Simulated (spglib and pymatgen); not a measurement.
```
FeSb2
1.0
    5.67454     0.00000     0.00000
    0.00000     6.48443     0.00000
    0.00000     0.00000     3.40132
Fe Sb
2 4
Cartesian
  0.00000   0.00000   0.00000
  2.83727   3.24221   1.70066
  1.14030   2.31650   0.00000
  4.53424   4.16793   0.00000
  3.97757   0.92572   1.70066
  1.69697   5.55871   1.70066
```

Q: Give the reciprocal lattice vectors (with 2π) and the volume of the Brillouin zone.

A: rows in 1/Å:
```
1.1073  0.0000  0.0000
0.0000  0.9690  0.0000
0.0000  0.0000  1.8473
```

Zone volume 1.982 Å⁻³.

Q: How many irreducible k-points remain of a Γ-centred 8×8×14 mesh, with time reversal?

A: 200 of 896.

Coordinates from mp-20714 of the Materials Project (computed, not measured). Worked out with spglib and pymatgen to 0.01 Å.
